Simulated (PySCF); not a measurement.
Gas-phase reaction: 3 AlClF2 → AlCl3 + Al2F6

Method: PySCF energies plus ideal-gas RRHO corrections (1 bar). Table values come from the NASA 1993 polynomials. After a fit of one offset per element over all species, the range-separated, M06-2X, PBE0/def2-QZVP and CCSD(T)/def2-TZVPP enthalpies, where run, lie to one side of the table for Al2F6 (+36 kJ/mol): a fault of the table's entry, another state or a shared error of the levels is possible; this was not checked at source. † marks an energy on the PBE0/def2-TZVP geometry and frequencies. MP2 and CCSD(T) freeze the core. All species are closed-shell singlets. MP2 isn't extrapolated to the basis-set limit. CCSD(T) isn't extrapolated to the basis-set limit. The table's entry may be an old estimate for AlClF2, AlCl3, Al2F6 (not checked at source).

| level | ΔH°(298 K), kJ |
|---|---|
| table | -220.8 |
| BLYP/def2-TZVP† | ___ |
| CCSD(T)/def2-SVP† | -247.8 |
| M06-2X/def2-TZVP† | -217.9 |
| MP2/def2-TZVPP† | ___ |
| PBE0/def2-SVP† | -243.5 |
| ωB97M-V/def2-TZVP† | ___ |

Q: Fill in the missing entries.

A: 
- BLYP/def2-TZVP†, ΔH°(298 K), kJ: -158.5
- MP2/def2-TZVPP†, ΔH°(298 K), kJ: -201.4
- ωB97M-V/def2-TZVP†, ΔH°(298 K), kJ: -202.9
